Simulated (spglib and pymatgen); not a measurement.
Space group P2₁/c (No. 14); a = 7.2478 Å, b = 12.0646 Å, c = 8.5331 Å, α = γ = 90.00°, β = 114.70°

| atom | site | symmetry | x | y | z |
|---|---|---|---|---|---|
| Tl | 4e | 1 | 0.7825 | 0.4424 | 0.0167 |
| Tl | 4e | 1 | 0.4823 | 0.2879 | 0.2174 |
| Te | 4e | 1 | 0.0628 | 0.2025 | 0.2913 |
| Te | 4e | 1 | 0.2083 | 0.4704 | 0.4883 |
| O | 4e | 1 | 0.1239 | 0.3485 | 0.0153 |
| O | 4e | 1 | 0.2723 | 0.1279 | 0.2584 |
| O | 4e | 1 | 0.0521 | 0.9049 | 0.0670 |
| O | 4e | 1 | 0.2734 | 0.3273 | 0.3994 |
| O | 4e | 1 | 0.1118 | 0.5429 | 0.2666 |

### Question
How many optical modes are there at Γ, of which symmetry, and which show in IR and Raman spectra?

### Answer
Point group 2/m, 36 atoms in the primitive cell, 108 modes. Γ = 27Ag + 27Bg + 27Au + 27Bu. Acoustic: Au + 2Bu. IR active: 26Au + 25Bu. Raman active: 27Ag + 27Bg. Silent: none. (Labels as in phonopy's character tables, standard setting.)

The structure is the DFT-relaxed one (GGA, GGA+U or r2SCAN) of Materials Project entry mp-29690. By spglib and pymatgen, symprec 0.01 Å.
